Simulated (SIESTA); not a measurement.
Band structure of MgGa (C2/m, 4 atoms in the cell).

```
CELL_PARAMETERS angstrom
      5.58669    -1.48245     0.00000
      5.58669     1.48245     0.00000
     -1.91940     0.00000     4.70213
ATOMIC_POSITIONS crystal
  Mg 0.37770 0.37770 0.71049
  Mg 0.62230 0.62230 0.28951
  Ga 0.12558 0.12558 0.78922
  Ga 0.87442 0.87442 0.21078
```

Method of the run: GGA PBEsol, numerical atomic orbitals TZP, PseudoDojo PBEsol standard norm-conserving potentials (rewritten from UPF to PSML) (SIESTA 5.4.2).

Settings: XC.functional = GGA; XC.authors = PBEsol; potentials = PseudoDojo PBEsol standard; PAO.BasisSize = TZP; PAO.EnergyShift = 0.01 Ry; MeshCutoff = 300 Ry; kgrid.MonkhorstPack = 7 7 4; OccupationFunction = MP; OccupationMPOrder = 0; ElectronicTemperature = 50 meV; MaxSCFIterations = 150; SCF.Mixer.Method = Broyden; SCF.Mixer.Weight = 0.2; SCF.Mixer.History = 8.

The starting cell comes from a database of computed structures (which also holds hypothetical and non-ambient phases and stackings), without a prior relaxation at this level. Values carry the incompleteness of an atom-centred basis.

Levels in eV from the Fermi level, bands 20 to 25:
| point | 20 | 21 | 22 | 23 | 24 | 25 |
|---|---|---|---|---|---|---|
| X | -4.61 | -2.50 | -2.09 | 0.61 | 0.73 | 2.03 |
| Γ | -5.32 | -3.43 | -2.48 | -1.88 | -0.85 | -0.76 |
| Y | -7.89 | -4.13 | -3.93 | 0.19 | 0.46 | 4.57 |
| L | -4.16 | -2.60 | -2.49 | -1.96 | -0.84 | 1.23 |
| Z | -6.57 | -5.86 | -4.44 | 0.93 | 2.22 | 4.73 |
| N | -4.16 | -2.60 | -2.49 | -1.96 | -0.84 | 1.23 |
| M | -8.33 | -3.24 | -3.17 | 0.60 | 1.25 | 2.87 |
| R | -4.61 | -2.50 | -2.09 | 0.61 | 0.73 | 2.03 |

Bands cross the Fermi level along this path, so the cell is metallic at this level.

Higher empty bands are left out: an atom-centred basis made for the valence describes them poorly.
